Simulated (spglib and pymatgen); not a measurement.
Rb$_{3}$GdF$_{6}$: one structure

The cell below is in an arbitrary setting: basis, origin, orientation and order of atoms are not standard.

```cif
data_F6GdRb3
_chemical_formula_sum 'F6 Gd1 Rb3'
_space_group_name_H-M_alt 'P 1'
_space_group_IT_number 1
_cell_length_a 9.63304
_cell_length_b 11.79801
_cell_length_c 6.81159
_cell_angle_alpha 30.000
_cell_angle_beta 45.000
_cell_angle_gamma 65.905
loop_
_space_group_symop_operation_xyz
  'x, y, z'
loop_
_atom_site_label
_atom_site_type_symbol
_atom_site_fract_x
_atom_site_fract_y
_atom_site_fract_z
_atom_site_occupancy
F1 F 0.76413 0.37710 0.46162 1
F2 F 0.30709 0.37710 0.37570 1
F3 F 0.30709 0.92006 0.83274 1
F4 F 0.76413 0.83414 0.00458 1
F5 F 0.76413 0.37710 0.91866 1
F6 F 0.30709 0.37710 0.91866 1
Gd1 Gd 0.53561 0.37710 0.91866 1
Rb1 Rb 0.28561 0.87710 0.41866 1
Rb2 Rb 0.03561 0.37710 0.91866 1
Rb3 Rb 0.78561 0.87710 0.41866 1
```

**Question.** What is the symmetry of this crystal? Give space group, standard cell and sites.

**Answer.** Cubic, point group m-3m, Pearson symbol cF40; the primitive cell holds 10 atoms. Sites, in one of the equivalent choices of origin:

Space group Fm-3m (No. 225); a = 9.6330 Å, b = 9.6330 Å, c = 9.6330 Å, α = 90.00°, β = 90.00°, γ = 90.00°

| atom | site | symmetry | x | y | z |
|---|---|---|---|---|---|
| Rb | 8c | -43m | 0.2500 | 0.2500 | 0.2500 |
| Rb | 4b | m-3m | 0.5000 | 0.5000 | 0.5000 |
| Gd | 4a | m-3m | 0.0000 | 0.0000 | 0.0000 |
| F | 24e | 4m.m | 0.0000 | 0.0000 | 0.2285 |

The structure is the DFT-relaxed one (GGA, GGA+U or r2SCAN) of Materials Project entry mp-1205532. By spglib and pymatgen, symprec 0.01 Å.
